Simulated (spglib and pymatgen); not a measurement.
**Dy3PbC: one structure**

```
Dy3PbC
1.0
    4.89301     0.00000     0.00000
    0.00000     4.89301     0.00000
    0.00000     0.00000     4.89301
Dy Pb C
3 1 1
Direct
  0.50000   0.00000   0.50000
  0.00000   0.50000   0.50000
  0.50000   0.50000   0.00000
  0.00000   0.00000   0.00000
  0.50000   0.50000   0.50000
```

### Question
Compute the reciprocal basis b1, b2, b3 (a_i·b_j = 2π δ_ij).

### Answer
rows in 1/Å:
```
1.2841  0.0000  0.0000
0.0000  1.2841  0.0000
0.0000  0.0000  1.2841
```

Zone volume 2.117 Å⁻³.

### Question
Reduce the Γ-centred 6×6×6 Monkhorst–Pack mesh by symmetry and time reversal: how many points are left?

### Answer
20 of 216.

Structure: Materials Project mp-19818, relaxed with DFT. By spglib and pymatgen, symprec 0.01 Å.
